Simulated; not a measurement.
Consider VO2 (1T sheet).

The cell holds 3 atoms: 1 V and 2 O. Cell: a = 2.785 Å, b = 2.785 Å, c = 28.557 Å, α = 90.0°, β = 90.0°, γ = 120.0°. Vacuum lies along c.

```xyz
3
Lattice="1.9692 -1.9692 0.0000 -1.9692 0.0000 -1.9692 16.4876 16.4876 -16.4876" Properties=species:S:1:pos:R:3
V     5.3055    5.3055   -5.3055
O     5.2369    5.2369   -7.2061
O     5.3740    3.4048   -5.3740
```

The structure was relaxed with LDA. The structure was generated from a model, not taken from a measurement. The runs that relaxed it are not among those shown. The program's search for lower electronic states was switched off, so nothing shows that the state found is the lowest. PAW set soft_2, made with PBE.

A constrained-RPA run (non-magnetic LDA; V d + anion p, bands v7 to c4, 6×6×1 mesh, medium accuracy) builds 11 functions on bands 12 eV wide, with 13.0 electrons in the window. The bare on-site interaction is 20.7 eV and the bare J 0.74 eV.

**Question.** Estimate U, U′ and J.

On the V d shell, U = 13.21 eV (64 % of the bare value), U′ = 11.97 eV, J = 0.61 eV.

The parent state is non-magnetic and the interaction static (zero frequency); U depends on the window and the orbitals, so it belongs to this model alone. A window that holds the anion p bands defines a model with explicit ligands; its U belongs to that model and is not the U of DFT+U.

Cost of the run (SCF and constrained RPA, LDA, VO2, 3 atoms, k-mesh 9×9×1, cutoff 420 eV, screening k-mesh 6×6×1): 93 s of wall time on 8 threads of Arm Neoverse V2, shared host.

[Paths, hosts, dates, memory and timing lines, banners, echoed tables and standing remarks are left out of the program output.]

[Logs are printed without paths, hosts, clocks, repeated set-up lines and the standing remarks that a program may print on its own settings, such as how far it seeks lower states.]

[Runs of the session that timed out or met a known fault of the program may be left out.]

[Hosts, paths, dates, database ids (printed as entryN), source tags and the programs' standing remarks are cut or masked in the printed files.]
